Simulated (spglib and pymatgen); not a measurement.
The cell below is in an arbitrary setting: basis, origin, orientation and order of atoms are not standard.

```
BiPd
1.0
   -6.42123     3.70730    -5.69780
    2.14041    -3.70730     0.00000
   -4.28082     0.00000     0.00000
Bi Pd
2 2
Direct
  0.51782   0.15438   0.22959
  0.01782   0.98772   0.39626
  0.26782   0.57105   0.81292
  0.76782   0.07105   0.31292
```

### Question
Determine the space group and list the independent atoms.

### Answer
Hexagonal, point group 6/mmm, Pearson symbol hP4, NiAs type structure; the primitive cell holds 4 atoms. Sites, in one of the equivalent choices of origin:

Space group P6₃/mmc (No. 194); a = b = 4.2808 Å, c = 5.6978 Å, α = β = 90.00°, γ = 120.00°

| atom | site | symmetry | x | y | z |
|---|---|---|---|---|---|
| Bi | 2c | -6m2 | 0.3333 | 0.6667 | 0.2500 |
| Pd | 2a | -3m. | 0.0000 | 0.0000 | 0.0000 |

Structure: Materials Project mp-1008488, relaxed with DFT. Worked out with spglib and pymatgen to 0.01 Å.
